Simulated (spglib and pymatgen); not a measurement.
```
ErS2
1.0
    3.82081     0.00000     0.00000
    0.00000     3.82081     0.00000
    0.00000     0.00000     7.86213
Er S
2 4
Direct
  0.00000   0.50000   0.72681
  0.50000   0.00000   0.27319
  0.00000   0.50000   0.36862
  0.50000   0.00000   0.63138
  0.00000   0.00000   0.00000
  0.50000   0.50000   0.00000
```

**Question.** Give the reciprocal lattice vectors (with 2π) and the volume of the Brillouin zone.

**Answer.** rows in 1/Å:
```
1.6445  0.0000  0.0000
0.0000  1.6445  0.0000
0.0000  0.0000  0.7992
```

Zone volume 2.161 Å⁻³.

**Question.** Reduce the Γ-centred 11×11×6 Monkhorst–Pack mesh by symmetry and time reversal: how many points are left?

**Answer.** 84 of 726.

Structure: Materials Project mp-1018687, relaxed with DFT. By spglib and pymatgen, symprec 0.01 Å.
